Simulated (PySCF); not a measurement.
H5NbO5, SMILES [OH][Nb]([OH])([OH])([OH])[OH], multiplicity 1. Geometry: B3LYP-D3(BJ)/def2-SVP. The spin state was assumed, not searched. The def2 effective core potentials stand for the cores of Nb; spin–orbit coupling is left out. Other conformers were not sampled.

Computed equilibrium geometry at B3LYP-D3(BJ)/def2-SVP (PySCF confirms it by a frequency run) as bond lengths and angles, and its point group (one conformer of several):
point group Cs.
Atoms: Nb1 O2 H3 O4 H5 O6 H7 O8 H9 O10 H11. Bond lengths (Å): Nb1–O2 1.930, Nb1–O4 1.891, Nb1–O6 1.911, Nb1–O8 1.951, Nb1–O10 1.911, O2–H3 0.965, O4–H5 0.961, O6–H7 0.967, O8–H9 0.966, O10–H11 0.967. Angles (°): O2–Nb1–O4 169.4, O2–Nb1–O6 91.2, O2–Nb1–O8 81.2, O2–Nb1–O10 91.2, O4–Nb1–O6 94.4, O4–Nb1–O8 88.3, O4–Nb1–O10 94.4, O6–Nb1–O8 122.0, O6–Nb1–O10 115.6, O8–Nb1–O10 122.0, Nb1–O2–H3 126.2, Nb1–O4–H5 161.9, Nb1–O6–H7 120.3, Nb1–O8–H9 116.6, Nb1–O10–H11 120.3.
